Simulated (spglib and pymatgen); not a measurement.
# CaGe$_{2}$: one structure

Space group R-3m, hexagonal axes (No. 166); a = b = 4.0493 Å, c = 30.4634 Å, α = β = 90.00°, γ = 120.00°

```tsv
atom	site	symmetry	x	y	z
Ca	6c	3m	0.0000	0.0000	0.0808
Ge	6c	3m	0.0000	0.0000	0.1852
Ge	6c	3m	0.0000	0.0000	0.3505
```

### Question
List the strongest reflections for neutron radiation (λ = 1.5401 Å).

### Answer
Simulated powder pattern, neutron, λ = 1.5401 Å (kinematic, ideal powder, no thermal factors, coherent scattering alone; the 30 strongest lines at most, above 1 %, up to 2θ = 90°):

| 2θ (°) | d (Å) | I/Imax (%) | hkl |
|---|---|---|---|
| 17.45 | 5.077 | 29 | (0006) |
| 26.04 | 3.417 | 19 | (0 1 -1 2) |
| 27.98 | 3.185 | 45 | (1 0 -1 4) |
| 32.76 | 2.731 | 83 | (1 0 -1 7) |
| 34.74 | 2.580 | 24 | (0 1 -1 8) |
| 35.32 | 2.539 | 7.9 | (0 0 0 12) |
| 41.50 | 2.173 | 71 | (0 1 -1 11) |
| 44.71 | 2.025 | 100 | (1 1 -2 0) |
| 46.56 | 1.948 | 21 | (1 0 -1 13) |
| 48.34 | 1.881 | 26 | (1 1 -2 6) |
| 53.57 | 1.709 | 14 | (0 2 -2 4) |
| 56.52 | 1.626 | 32 | (0 2 -2 7) |
| 57.71 | 1.596 | 13 | (0 1 -1 17) |
| 57.83 | 1.593 | 10 | (2 0 -2 8) |
| 58.22 | 1.583 | 20 | (1 1 -2 12) |
| 62.64 | 1.481 | 36 | (2 0 -2 11) |
| 63.75 | 1.458 | 37 | (1 0 -1 19) |
| 66.53 | 1.404 | 12 | (0 2 -2 13) |
| 72.27 | 1.306 | 18 | (2 1 -3 4) |
| 72.74 | 1.299 | 28 | (1 1 -2 18) |
| 74.79 | 1.268 | 43 | (2 1 -3 7) |
| 75.82 | 1.253 | 9.2 | (2 0 -2 17) |
| 75.93 | 1.252 | 14 | (1 2 -3 8) |
| 76.85 | 1.239 | 10 | (0 1 -1 23) |
| 80.19 | 1.196 | 52 | (1 2 -3 11) |
| 81.20 | 1.183 | 28 | (0 2 -2 19) |
| 82.41 | 1.169 | 41 | (3 0 -3 0) |
| 83.74 | 1.154 | 18 | (2 1 -3 13) |
| 85.06 | 1.139 | 12 | (3 0 -3 6)+(0 3 -3 6) |
| 87.73 | 1.111 | 15 | (0 1 -1 26) |

Coordinates from mp-1024 of the Materials Project (computed, not measured). Worked out with spglib and pymatgen to 0.01 Å.
